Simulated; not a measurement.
# Li2SnF6 (P-31m):Sn_Li, thermodynamic levels from a 72-atom cell

Charge states of Sn_Li in Li2SnF6 (P-31m), set against the band edges. Model: a cell of 72 host atoms with 1 Li taken out and 1 Sn put in.

Main program and level: unnamed code; place-levels on HSE06 runs: charge-transition levels and formation energies with image-charge correction and potential alignment at the atomic sites.

**1. Starting point**

The cell holds 72 atoms: 15 Li, 9 Sn and 48 F. Its edges and angles: a = 9.926 Å, b = 9.926 Å, c = 9.129 Å, α = 90.0°, β = 90.0°, γ = 120.0°. It derives from Li2SnF6 (space group P-31m). Nearest the centre at fractional (0.667, 0.333, 0.750): Sn47 at 0.00 Å, F53 at 2.02 Å, F70 at 2.02 Å, F54 at 2.02 Å, F69 at 2.02 Å, F49 at 2.02 Å, F50 at 2.02 Å, Li10 at 2.87 Å.

As a file:

```xyz
72
Lattice="9.9260 0.0000 0.0000 -4.9630 8.5962 0.0000 0.0000 0.0000 9.1294" Properties=species:S:1:pos:R:3 pbc="T T T"
Li    2.4815    1.4327    2.2824
Li    0.0000    2.8654    2.2824
Sn    0.0000    0.0000    0.0000
F     0.8091    1.4014    1.1563
F     1.6724    2.8967    3.4084
F     3.3448    0.0000    1.1563
F     1.6182    0.0000    3.4084
F    -1.6724    2.8967    1.1563
F    -0.8091    1.4014    3.4084
Li    2.4815    1.4327    6.8471
Li    0.0000    2.8654    6.8471
Sn    0.0000    0.0000    4.5647
F     0.8091    1.4014    5.7210
F     1.6724    2.8967    7.9731
F     3.3448    0.0000    5.7210
F     1.6182    0.0000    7.9731
F    -1.6724    2.8967    5.7210
F    -0.8091    1.4014    7.9731
Li    0.0000    5.7308    2.2824
Li   -2.4815    7.1635    2.2824
Sn   -2.4815    4.2981    0.0000
F    -1.6724    5.6995    1.1563
F    -0.8091    7.1948    3.4084
F     0.8633    4.2981    1.1563
F    -0.8633    4.2981    3.4084
F    -4.1539    7.1948    1.1563
F    -3.2906    5.6995    3.4084
Li    0.0000    5.7308    6.8471
Li   -2.4815    7.1635    6.8471
Sn   -2.4815    4.2981    4.5647
F    -1.6724    5.6995    5.7210
F    -0.8091    7.1948    7.9731
F     0.8633    4.2981    5.7210
F    -0.8633    4.2981    7.9731
F    -4.1539    7.1948    5.7210
F    -3.2906    5.6995    7.9731
Li    7.4445    1.4327    2.2824
Li    4.9630    2.8654    2.2824
Sn    4.9630    0.0000    0.0000
F     5.7721    1.4014    1.1563
F     6.6354    2.8967    3.4084
F     8.3078    0.0000    1.1563
F     6.5812    0.0000    3.4084
F     3.2906    2.8967    1.1563
F     4.1539    1.4014    3.4084
Li    7.4445    1.4327    6.8471
Sn    4.9630    2.8654    6.8471
Sn    4.9630    0.0000    4.5647
F     5.7721    1.4014    5.7210
F     6.6354    2.8967    7.9731
F     8.3078    0.0000    5.7210
F     6.5812    0.0000    7.9731
F     3.2906    2.8967    5.7210
F     4.1539    1.4014    7.9731
Li    4.9630    5.7308    2.2824
Li    2.4815    7.1635    2.2824
Sn    2.4815    4.2981    0.0000
F     3.2906    5.6995    1.1563
F     4.1539    7.1948    3.4084
F     5.8263    4.2981    1.1563
F     4.0997    4.2981    3.4084
F     0.8091    7.1948    1.1563
F     1.6724    5.6995    3.4084
Li    4.9630    5.7308    6.8471
Li    2.4815    7.1635    6.8471
Sn    2.4815    4.2981    4.5647
F     3.2906    5.6995    5.7210
F     4.1539    7.1948    7.9731
F     5.8263    4.2981    5.7210
F     4.0997    4.2981    7.9731
F     0.8091    7.1948    5.7210
F     1.6724    5.6995    7.9731
```

Screening for the image-charge correction: ε∞ = 2.29, ε0 = (6.70, 6.70, 8.44), from a response run on this crystal (DFPT, PBEsol) at that run's own cell.

The cell's shortest repeat is 9.1 Å.

**2. What was run first**

Levels follow from differences of total energies between charge states, each relaxed by itself.

Each atom starts 0.05 Å or so off its site in a random direction: a symmetric start keeps its symmetry, and would miss off-centre moves and Jahn–Teller distortions. Forces are taken at one point at (¼, ¼, ¼). The cell holds 1 electron fewer than the neutral one, with a uniform background that keeps it neutral on the whole.

One state's input; the others differ in charge, spin, start and seed, and in occupations where the table says so.

qp1.relax/input.yaml

```yaml
crystal:
  lattice:
    - [4.96300189, 3.0e-08, 0.0]
    - [-2.48150097, 4.2980857, 0.0]
    - [0.0, 0.0, 4.5647028]
  atoms:
    - { symbol: Li, position: [0.666667, 0.333333, 0.5] }
    - { symbol: Li, position: [0.333333, 0.666667, 0.5] }
    - { symbol: Sn, position: [0.0, 0.0, 0.0] }
    - { symbol: F, position: [0.326052, 0.326052, 0.253305] }
    - { symbol: F, position: [0.673948, 0.673948, 0.746695] }
    - { symbol: F, position: [0.673948, 0.0, 0.253305] }
    - { symbol: F, position: [0.326052, 0.0, 0.746695] }
    - { symbol: F, position: [0.0, 0.673948, 0.253305] }
    - { symbol: F, position: [0.0, 0.326052, 0.746695] }
  supercell: [2, 2, 2]
  defects: [{ substitution: { at: 46, symbol: Sn } }]
total_charge: 1
basis:
  ecutwfc: 420
  xc_grid: 2
hamiltonian:
  xc: pbesol
kpoints:
  mp_grid: { grid: [1, 1, 1], shift: [0.25, 0.25, 0.25] }
scf:
  occupations: { method: fixed }
  max_iter: 100
output:
  forces: true
  charged_corrections:
    epsilon: 2.29
    static_epsilon: [6.7, 6.7, 8.44]
    defect_position: [0.666667, 0.333333, 0.75]
relax:
  f_tol: 0.02
  max_steps: 60
  random_displacement: { amplitude: 0.05, seed: 481 }
checkpoint:
  write: "../qp1.relax.run"
  compress: false
  write_wavefunctions: true
  write_every: 100000
```

Command:

```
> dft run input.yaml --threads 6 --pin off --max-ram 56524MiB --backend cuda --events-out ev --progress --plain --runs-dir out
```

Exact exchange opens the gap and lessens the self-interaction that spreads bound carriers; this run is a single point that starts from the saved hybrid relaxation.

The run of this state that the levels use, under HSE06:

qp1.hybq/input.yaml

```yaml
crystal:
  checkpoint: "../qp1.hrelax.run"
  host: checkpoint
total_charge: 1
basis:
  ecutwfc: 420
  xc_grid: 2
hamiltonian:
  xc: hse06
kpoints:
  mp_grid: { grid: [1, 1, 1], shift: [0.25, 0.25, 0.25] }
scf:
  occupations: { method: fixed }
  max_iter: 100
output:
  forces: true
  charged_corrections:
    epsilon: 2.29
    static_epsilon: [6.7, 6.7, 8.44]
    defect_position: [0.666667, 0.333333, 0.75]
  eigenvalues: true
  eigenstates: { localisation: true }
  populations: true
checkpoint:
  read: "../qp1.hrelax.run"
  write: "../qp1.hybq.run"
  compress: false
  write_wavefunctions: false
  write_every: 100000
```

Relaxations under PBEsol at one point at (¼, ¼, ¼); times on 1 × NVIDIA H100 80GB HBM3 with 6 threads of AMD EPYC 7R13 (Zen 3), shared host:

| charge | moment (μB) | occupations | outcome | steps | largest displacement against the far atoms (Å) | time |
| --- | --- | --- | --- | --- | --- | --- |
| 0 | 1 | fixed | converged | 15 | 0.41 | 17 s |
| +1 | 0 | fixed | converged | 6 | 0.30 | 7.5 s |
| +2 | 1 | fixed | converged | 6 | 0.28 | 11 s |
| +3 | 0 | fixed | converged | 6 | 0.32 | 7.7 s |

Relaxations under HSE06 at the zone centre alone; times on 1 × NVIDIA H100 80GB HBM3 with 6 threads of AMD EPYC 7R13 (Zen 3), shared host:

| charge | moment (μB) | occupations | outcome | steps | largest displacement against the far atoms (Å) | time |
| --- | --- | --- | --- | --- | --- | --- |
| 0 | 1 | fixed | converged | 6 | 0.43 | 42 s |
| +1 | 0 | fixed | converged | 5 | 0.30 | 23 s |
| +2 | 1 | fixed | converged | 6 | 0.30 | 39 s |
| +3 | 0 | fixed | converged | 4 | 0.34 | 18 s |

Single points under HSE06 at one point at (¼, ¼, ¼); times on 1 × NVIDIA H100 80GB HBM3 with 6 threads of AMD EPYC 7R13 (Zen 3), shared host:

| charge | moment (μB) | occupations | outcome | time |
| --- | --- | --- | --- | --- |
| 0 | 1 | fixed | converged | 30 s |
| +1 | 0 | fixed | converged | 11 s |
| +2 | 1 | fixed | converged | 30 s |
| +3 | 0 | fixed | converged | 11 s |

Distances (Å) from Sn47 to the nearest atoms after relaxation with HSE06:

| charge | moment (μB) | 1. | 2. | 3. | 4. | 5. | 6. |
| --- | --- | --- | --- | --- | --- | --- | --- |
| 0 | 1 | F 2.14 | F 2.29 | F 2.30 | F 2.30 | F 2.33 | F 2.44 |
| +1 | 0 | F 2.30 | F 2.30 | F 2.30 | F 2.30 | F 2.30 | F 2.30 |
| +2 | 1 | F 2.12 | F 2.12 | F 2.12 | F 2.12 | F 2.12 | F 2.12 |
| +3 | 0 | F 1.97 | F 1.97 | F 1.97 | F 1.97 | F 1.97 | F 1.97 |

**3. Placing the levels, HSE06**

A charged cell interacts with its images and the background, and its potential has another zero than the host's. place-levels removes the first by a point-charge model, screened by the static dielectric constant since the ions have relaxed around the charge, and the second by comparing potentials at atoms far from the defect.

The host is a run of the defect-free crystal in the same cutoffs, grids and k-points, so that basis and sampling errors cancel in part in the differences. The host is run in a cell of 9 atoms on a matching mesh. Its band edges are searched through the zone by a band path, so the gap is smaller than, or equal to, that on the mesh. Chemical potentials are energies per atom of Li (bcc) and Sn (alpha-Sn (diamond)), run with the same functional and cutoff.

levels.hybq.yaml

```yaml
host:
  run: host.hybq.run
states: [q0_M1.hybq.run, qp1.hybq.run, qp2_M1.hybq.run, qp3.hybq.run]
geometry_from:
  q0_M1.hybq.run: q0_M1.hrelax.run
  qp1.hybq.run: qp1.hrelax.run
  qp2_M1.hybq.run: qp2_M1.hrelax.run
  qp3.hybq.run: qp3.hrelax.run
  host.hybq.run: host.hrelax.run
chemical_potentials:
  Li:
    energy: -204.740814
    dataset: "<sha256 of the dataset>"
  Sn:
    energy: -6028.348963
    dataset: "<sha256 of the dataset>"
```

Command:

```
> dft place-levels levels.hybq.yaml -- --threads 6 --pin off --max-ram 56524MiB
```

Numbers of over 12 decimals in the logs are rounded to 6 here.

Output:

```text
[... repeated set-up lines and file paths are left out, and long positions are rounded to six places ...]
(+3/+2) 4.270 eV above the valence edge, 3.611 eV under the conduction edge; not on the lower envelope
(+2/+1) 3.839 eV above the valence edge, 4.042 eV under the conduction edge; not on the lower envelope
(+1/0) 7.119 eV above the valence edge, 0.761 eV under the conduction edge
(+3/+1) 4.055 eV above the valence edge, 3.826 eV under the conduction edge: charges between them are lowest nowhere
formation energy of charge +3: -8.956 eV with the Fermi level at the valence edge
formation energy of charge +2: -4.686 eV with the Fermi level at the valence edge
formation energy of charge +1: -0.847 eV with the Fermi level at the valence edge
formation energy of charge 0: +6.272 eV with the Fermi level at the valence edge
  edges by hse06, gap 7.881 eV; the host is sampled to repeats of 13.49 Å
  the defect's cells are sampled to repeats of 13.49 Å, like sampling
  charge +3: -96193.3737 eV with its correction of +3.804 eV, at epsilon [6.7, 6.7, 8.44], aligned at sites: +0.3447 eV, mean over 38 atomic sites at or beyond 4.56 Å from the defect at [0.6667, 0.3333, 0.7500], with +0.000000 for the charge's moments and [...]
  charge +2: -96189.0306 eV with its correction of +1.978 eV, at epsilon [6.7, 6.7, 8.44], aligned at sites: +0.3736 eV, mean over 38 atomic sites at or beyond 4.56 Å from the defect at [0.6667, 0.3333, 0.7500], with +0.000000 for the charge's moments and [...]
  charge +1: -96185.1191 eV with its correction of +0.700 eV, at epsilon [6.7, 6.7, 8.44], aligned at sites: +0.3921 eV, mean over 38 atomic sites at or beyond 4.56 Å from the defect at [0.6667, 0.3333, 0.7500], with +0.000000 for the charge's moments and [...]
  charge 0: +0.000 eV for its dipole among its images, +0.253 omitted
  of the host: (host) hybrid's levels can ripple along a path where its exchange mesh is coarse, and an extremum then takes the crest, of which none of its warnings tells: converge the edges in the exchange mesh (kpoints.mp_grid)
  of states[3] (qp3.hybq.run): how wide its charge is, is not read beside other atoms or cores, and a band state would take no correction. [...]
  of states[2] (qp2_M1.hybq.run): how wide its charge is, is not read beside other atoms or cores, and a band state would take no correction. [...]
  of states[1] (qp1.hybq.run): how wide its charge is, is not read beside other atoms or cores, and a band state would take no correction. [...]
  of states[0] (q0_M1.hybq.run): the far atoms show a dipole or second moment of the defect's charge, for which the correction takes or leaves out 0.253 eV: further moments aren't read, and the relaxed atoms' own pattern can pass for one, so compare a larger [...]
```

The job ended after 0.31 s (6 threads of AMD EPYC 7R13 (Zen 3), shared host).

Levels between the charges placed, in eV above the valence top:

|  | gap (eV) | (+3/+2) | (+2/+1) | (+1/0) |
| --- | --- | --- | --- | --- |
| HSE06 | 7.88 | 4.27 | 3.84 | 7.12 |

Corrections by state:

| charge | moment (μB) | image terms and alignment (eV) | band filling (eV) | ε used | over the lowest of its charge, as the program ranks them, band filling apart (eV) |
| --- | --- | --- | --- | --- | --- |
| +3 | 0.0 | 3.804 | - | principal values (6.70, 6.70, 8.44) | 0.000 |
| +2 | 1.0 | 1.978 | - | principal values (6.70, 6.70, 8.44) | 0.000 |
| +1 | 0.0 | 0.700 | - | principal values (6.70, 6.70, 8.44) | 0.000 |
| 0 | 1.0 | 0.000 | - | - | 0.000 |

From the program's caveats on the states, each cut to its opening words:

- charge +3, +2 (1 μB), +1: how wide its charge is, is not read beside other atoms or cores, and a band state would take no correction
- charge +3: its alignment with the host at atomic sites is doubtful: the mean over the far sites moves by +0.1273 eV from their farther parts to their nearer, more than [...]
- charge +3: its displacements don't fall off away from the defect: farther atoms stand 0.073 Å off the host's places
- charge +2 (1 μB): its alignment with the host at atomic sites is doubtful: the mean over the far sites moves by +0.0700 eV from their farther parts to their nearer, more than [...]
- charge +2 (1 μB): its displacements don't fall off away from the defect: farther atoms stand 0.062 Å off the host's places
- charge +2 (1 μB), 0 (1 μB): flagged: stability check not made
- charge +1: its displacements don't fall off away from the defect: farther atoms stand 0.029 Å off the host's places
- charge 0 (1 μB): the far atoms show a dipole or second moment of the defect's charge, for which the correction takes or leaves out 0.253 eV: further moments aren't read, and [...]

Chemical potentials of the elements' reference phases, run alike. Formation energies (elemental references), with the Fermi level at the valence top and at the conduction bottom (gap 7.88 eV):

| charge | at valence top (eV) | at conduction bottom (eV) | correction included (eV) |
| --- | --- | --- | --- |
| +3 | -8.96 | 14.69 | 3.80 |
| +2 | -4.69 | 11.08 | 1.98 |
| +1 | -0.85 | 7.03 | 0.70 |
| 0 | 6.27 | 6.27 | 0.00 |

Fermi level (eV), lowest formation energy (eV) and a bar from the least value:
```
     0.00      -8.96 
     0.72      -6.81 ####
     1.43      -4.66 ########
     2.15      -2.51 #############
     2.86      -0.37 #################
     3.58       1.78 #####################
     4.30       3.45 ########################
     5.02       4.17 ##########################
     5.73       4.89 ###########################
     6.45       5.60 #############################
     7.17       6.27 ##############################
     7.88       6.27 ##############################
```

Transition levels lie at 4.05 eV (+3/+1) and 7.12 eV (+1/0) above the valence top. The step +3/+1 skips a computed charge state: negative-U behaviour.

**4. Outcome**

| Item | Value |
| --- | --- |
| gap of the host | 7.88 eV (HSE06) |
| level (plus 3/plus 2) | 4.27 eV above the valence top, not a change between lowest states |
| level (plus 2/plus 1) | 3.84 eV above the valence top, not a change between lowest states |
| level (plus 1/0) | 7.12 eV above the valence top |
| level (plus 3/plus 1) | 4.05 eV above the valence top |
| lowest of the charges placed, just above the valence top (0.02 eV) | +3 |
| lowest of the charges placed, just below the conduction bottom (0.02 eV) | 0 |
| lowest formation energy at mid-gap of the charges run, elemental references | 2.87 eV |

Of the charges placed (0, +1, +2 and +3), the lowest changes at 4.05 eV (+3/+1) and 7.12 eV (+1/0) above the valence top, in a gap of 7.88 eV. (+3/+1) passes over charge +2, which lies 0.22 eV above the two there; a lower structure or spin state of it, if missed, would change that. Charges above +3 and below 0 were not placed, so these runs say nothing of levels that involve them. States placed: +3 at 0 μB; +2 at 1 μB; +1 at 0 μB; 0 at 1 μB. Other spin states or structures, where not listed, weren't placed. Corrections reach 3.8 eV, so the cell is small for these charges and their levels are rough. The program doubts the alignment of potentials for at least one state, a sign that the cell is small. What this leaves open: one k-point off the zone centre stands for the whole zone; where a gas molecule sets a chemical potential or the host's formation energy, its binding is uncorrected; spin–orbit coupling, which can matter with heavy atoms, is left out.

[Logs are printed without paths, hosts, clocks, repeated set-up lines and the standing remarks that a program may print on its own settings, such as how far it seeks lower states.]

[Hosts, paths, dates, database ids (printed as entryN), source tags and the programs' standing remarks are cut or masked in the printed files.]

[Where a table of states has a column of steps, it counts the stored structures, which are thinned; the runs took as many ionic steps or more.]

[A defect's name tells the site on which it was built; relaxed atoms can leave that site.]

[For some hosts the program warned that the k-mesh of the response run may be too coarse for force constants and the static dielectric constant; such warnings are not shown here.]
